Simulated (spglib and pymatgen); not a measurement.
Space group F-43m (No. 216); a = b = c = 6.918 Å, α = β = γ = 90.00°

```json
[
 {"atom": "Tm", "site": "4a", "symmetry": "-43m", "x": "0.0000", "y": "0.0000", "z": "0.0000"},
 {"atom": "Cd", "site": "4c", "symmetry": "-43m", "x": "0.2500", "y": "0.2500", "z": "0.2500"},
 {"atom": "Ni", "site": "16e", "symmetry": ".3m", "x": "0.6242", "y": "0.6242", "z": "0.6242"}
]
```

**Question.** Decompose the zone-centre vibrations into irreducible representations and say which are IR or Raman active.

**Answer.** Point group -43m, 6 atoms in the primitive cell, 18 modes. Γ = A1 + E + T1 + 4T2. Acoustic: T2. IR active: 3T2. Raman active: A1 + E + 3T2. Silent: T1. (Labels as in phonopy's character tables, standard setting.)

**Question.** State what symmetry allows for the dielectric, piezoelectric and elastic tensors.

**Answer.** 
| Quantity | Result |
|---|---|
| Point group | -43m |
| Centre of inversion | no |
| Chiral (Sohncke) group | no |
| Spontaneous polarisation | forbidden |
| Dielectric tensor | 1 independent; non-zero ε11, ε22, ε33 |
| Piezoelectric tensor | 1 independent; non-zero d14, d25, d36 |
| Elastic tensor | 3 independent; non-zero C11, C12, C13, C22, C23, C33, C44, C55, C66 |

(Cartesian frame: a along x, b in the xy plane; Voigt indices.)

The structure is the DFT-relaxed one (GGA, GGA+U or r2SCAN) of Materials Project entry mp-1072553. Worked out with spglib and pymatgen to 0.01 Å.
